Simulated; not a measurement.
DFT, PBE, plane waves, the program's default PAW files: RbBe2BO3F2, atoms displaced (from the phase in space group 155, mp-7323) (Be2BO3F2Rb), 9 atoms. Basis and mesh were picked for this test and aren't claimed converged.

- cell: 7.29, 7.29, 7.29 Å; 35.7, 35.7, 35.7°
- distance to the nearest atom: 1.33 to 2.86 Å
- task: single point
- k mesh: 6×6×6
- hamiltonian.xc: pbe
- kind of files: paw
- scf.occupations.method: fermi_dirac
- scf.occupations.width: 0.05 eV
- output.forces: true
- binding of workers (--pin): off
- k-point pools (--kpoint-pools): 1
- memory maximum (--max-ram): 8GiB
- accuracy: medium (default)
- basis.precision: auto (default)
- basis.xc_grid: 2 (default)
- scf.eigensolver.kind: auto (default)
- scf.mixing.algorithm: auto (default)
- scf.mixing.preconditioner: auto (default)
- scf.convergence.dr2_threshold: 1.18163e-07 (default)
- scf.lower_state_search: light (default)
- k-points after symmetry: 112
- bands at the start: 33
- electrons: 48
- plane waves at Γ: 2321
- cutoff (eV): 420
- FFT grid: 30×30×50
- symmetry operations: 1

One run each. The counts of a restarted run leave out the earlier run.

All on 4 threads. Base settings, kept where nothing else is said: earlier_run = none (default) (scf.initial_density.chi_scale, scf.initial_density.normalization, checkpoint.read, checkpoint.density_extrapolation, kpoints.initial_grid not set). The settings tried:
- checkpoint.read = first.ck, earlier_run = first_atom_moved_ang=0.1 orbitals_saved=false, checkpoint.density_extrapolation = follow_atoms
- checkpoint.read = first.ck, earlier_run = first_atom_moved_ang=0.03 orbitals_saved=false
- checkpoint.read = first.ck, earlier_run = first_atom_moved_ang=0.1 orbitals_saved=false, checkpoint.density_extrapolation = none
- scf.initial_density.chi_scale = 0.1
- scf.initial_density.chi_scale = 0, scf.initial_density.normalization = cell
- the base settings
- checkpoint.read = first.ck, earlier_run = first_atom_moved_ang=0 orbitals_saved=false hamiltonian.xc=lda
- checkpoint.read = first.ck, earlier_run = first_atom_moved_ang=0.3 orbitals_saved=false
- checkpoint.read = first.ck, earlier_run = first_atom_moved_ang=0.03 orbitals_saved=true, checkpoint.density_extrapolation = none
- checkpoint.read = first.ck, earlier_run = first_atom_moved_ang=0.1 orbitals_saved=false
- checkpoint.read = first.ck, earlier_run = first_atom_moved_ang=0 orbitals_saved=true scf.convergence.dr2_threshold=0.001
- checkpoint.read = first.ck, earlier_run = first_atom_moved_ang=0 orbitals_saved=false kpoints.mp_grid.grid=3×3×3
- checkpoint.read = first.ck, earlier_run = first_atom_moved_ang=0 orbitals_saved=false scf.convergence.dr2_threshold=0.001
- kpoints.initial_grid = auto

Question: Predict which of these converge in the fewest SCF iterations (all cycles of the run, searches included).

Answer: Fewest SCF iterations (all cycles of the run, searches included), with those close behind: checkpoint.read = first.ck, earlier_run = first_atom_moved_ang=0 orbitals_saved=false kpoints.mp_grid.grid=3×3×3 (2); checkpoint.read = first.ck, earlier_run = first_atom_moved_ang=0 orbitals_saved=false scf.convergence.dr2_threshold=0.001 (3); checkpoint.read = first.ck, earlier_run = first_atom_moved_ang=0 orbitals_saved=true scf.convergence.dr2_threshold=0.001 (3). Most among those that reach the base run's result: scf.initial_density.chi_scale = 0.1 (10); kpoints.initial_grid = auto (9); scf.initial_density.chi_scale = 0, scf.initial_density.normalization = cell (9); checkpoint.read = first.ck, earlier_run = first_atom_moved_ang=0 orbitals_saved=false hamiltonian.xc=lda (8); checkpoint.read = first.ck, earlier_run = first_atom_moved_ang=0.1 orbitals_saved=false, checkpoint.density_extrapolation = none (8); checkpoint.read = first.ck, earlier_run = first_atom_moved_ang=0.3 orbitals_saved=false (8); checkpoint.read = first.ck, earlier_run = first_atom_moved_ang=0.1 orbitals_saved=false, checkpoint.density_extrapolation = follow_atoms (7); checkpoint.read = first.ck, earlier_run = first_atom_moved_ang=0.03 orbitals_saved=true, checkpoint.density_extrapolation = none (7); checkpoint.read = first.ck, earlier_run = first_atom_moved_ang=0.1 orbitals_saved=false (7); the base settings (7). All converged.

| setting | SCF iterations (all cycles of the run, searches included) | applications of H to a band | end |
|---|---|---|---|
| checkpoint.read = first.ck, earlier_run = first_atom_moved_ang=0 orbitals_saved=false kpoints.mp_grid.grid=3×3×3 | 2 | 47991 | converged |
| checkpoint.read = first.ck, earlier_run = first_atom_moved_ang=0 orbitals_saved=false scf.convergence.dr2_threshold=0.001 | 3 | 51298 | converged |
| checkpoint.read = first.ck, earlier_run = first_atom_moved_ang=0 orbitals_saved=true scf.convergence.dr2_threshold=0.001 | 3 | 32978 | converged |
| checkpoint.read = first.ck, earlier_run = first_atom_moved_ang=0.03 orbitals_saved=false | 6 | 63518 | converged |
| the base settings | 7 | 64643 | converged |
| checkpoint.read = first.ck, earlier_run = first_atom_moved_ang=0.1 orbitals_saved=false | 7 | 70104 | converged |
| checkpoint.read = first.ck, earlier_run = first_atom_moved_ang=0.03 orbitals_saved=true, checkpoint.density_extrapolation = none | 7 | 58438 | converged |
| checkpoint.read = first.ck, earlier_run = first_atom_moved_ang=0.1 orbitals_saved=false, checkpoint.density_extrapolation = follow_atoms | 7 | 70104 | converged |
| checkpoint.read = first.ck, earlier_run = first_atom_moved_ang=0.3 orbitals_saved=false | 8 | 75316 | converged |
| checkpoint.read = first.ck, earlier_run = first_atom_moved_ang=0.1 orbitals_saved=false, checkpoint.density_extrapolation = none | 8 | 73922 | converged |
| checkpoint.read = first.ck, earlier_run = first_atom_moved_ang=0 orbitals_saved=false hamiltonian.xc=lda | 8 | 74678 | converged |
| scf.initial_density.chi_scale = 0, scf.initial_density.normalization = cell | 9 | 85156 | converged |
| kpoints.initial_grid = auto | 9 | 55458 | converged |
| scf.initial_density.chi_scale = 0.1 | 10 | 92967 | converged |

Keys are those of the program.
